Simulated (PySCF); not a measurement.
Gas-phase reaction: Zn(OH)2 + ZnH2 → 2 Zn + 2 H2O

Computed with PySCF (xtb for GFN2) and rigid-rotor harmonic-oscillator thermochemistry at 1 bar. † marks an energy on the PBE0/def2-TZVP geometry and frequencies; other levels use their own. MP2 freezes the core. All species are closed-shell singlets. B3LYP is the form with VWN-RPA correlation. Zn: all electrons, no relativistic terms. No R ln 2 is added for the mirror-image form of Zn(OH)2. Zn(OH)2, ZnH2: computed as isolated molecules; such fragments, hydroxides, amides, oligomers or adducts are transient or little studied in the gas. MP2 isn't extrapolated to the basis-set limit; its ΔH°(298 K) is 58.1 kJ in def2-SVP and 55.5 kJ in def2-TZVPP. The harmonic model lacks anharmonicity and excited electronic states, which grow with temperature; levels with a mode under 35 cm⁻¹ are left out. Warning, point group unlike the PBE0 one: Zn(OH)2 (GFN2-xTB).

| level | ΔE electronic, kJ | ΔH°(298 K), kJ | ΔS°(298 K), J/K | ΔG°(1200 K), kJ |
|---|---|---|---|---|
| B3LYP/def2-TZVP† | -28 | -6 | 213 | -252 |
| GFN2-xTB | 126 | 151 | 200 | -76 |
| MP2/def2-SVP† | 36 | 58 | 213 | -188 |
| MP2/def2-TZVPP† | 33 | 55 | 213 | -191 |
| PBE/def2-TZVP† | 4 | 26 | 213 | -221 |
| PBE0/def2-QZVP† | 11 | 34 | 213 | -213 |
| PBE0/def2-SVP† | 25 | 48 | 213 | -199 |
| PBE0/def2-TZVP | 5 | 27 | 213 | -219 |
| LDA/def2-TZVP† | 68 | 90 | 213 | -156 |
| ωB97M-V/def2-TZVP† | 16 | 38 | 213 | -208 |
| ωB97X-V/def2-TZVP† | 48 | 70 | 213 | -176 |
ΔH° is lowest at B3LYP/def2-TZVP† and highest at GFN2-xTB. No reference value is set beside these.
